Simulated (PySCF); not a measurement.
Si(AsH2)(F)2(Me) (CH5AsF2Si), SMILES C[Si](F)(F)[AsH2].

Geometry optimised at B3LYP-D3(BJ)/def2-SVP. This is a generated structure with no PubChem entry under its InChIKey; it may be hypothetical.

Computed with PySCF with ωB97X/def2-TZVP.

Isolated molecule, no solvent.

Question: Estimate the frontier levels, gap, dipole moment and polarisability. (Estimate from the structure and the level; the computed values follow.)

Answer: 
| Item | Result |
|---|---|
| highest occupied level | -9.98 eV |
| lowest empty level | 2.15 eV |
| orbital gap | 12.13 eV |
| dipole moment | 2.51 D |
| quadrupole, principal values (traceless, Buckingham form, about the centre of nuclear charge) | -2.96, -1.47, 4.43 D·Å |
| mean static polarisability | 66.3 bohr³ (9.82 Å³) |
| polarisability, principal values | 58.5, 61.0, 79.4 bohr³ |
